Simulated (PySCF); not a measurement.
Gas-phase reaction: 3 GaH + 3 Cl2 ⇌ 2 GaCl3 + GaH3

Computed with PySCF and rigid-rotor harmonic-oscillator thermochemistry at 1 bar. † marks an energy on the PBE0/def2-TZVP geometry and frequencies; other levels use their own. CCSD(T) freezes the core. 6-31G* has spherical d functions here. All species are closed-shell singlets. B3LYP is the form with VWN-RPA correlation. Ga: all electrons, no relativistic terms. GaH, GaH3: computed as isolated molecules; such fragments, hydroxides, amides, oligomers or adducts are transient or little studied in the gas. CCSD(T) isn't extrapolated to the basis-set limit.

B3LYP/6-31G* gives ΔH°(298 K) = -1315 kJ.

### Question
What do CCSD(T)/def2-TZVPP†, M06-2X/def2-TZVP†, ωB97X-V/def2-TZVP† give?

### Answer
CCSD(T)/def2-TZVPP†: -1439 kJ; M06-2X/def2-TZVP†: -1438 kJ; ωB97X-V/def2-TZVP†: -1434 kJ. For scale, ΔH°(298 K) is -1315 kJ at this level, -1382 kJ at ωB97M-V/def2-TZVP†, and runs from -1600 to -1217 kJ over the 20 levels computed († marks an energy on the PBE0/def2-TZVP geometry).
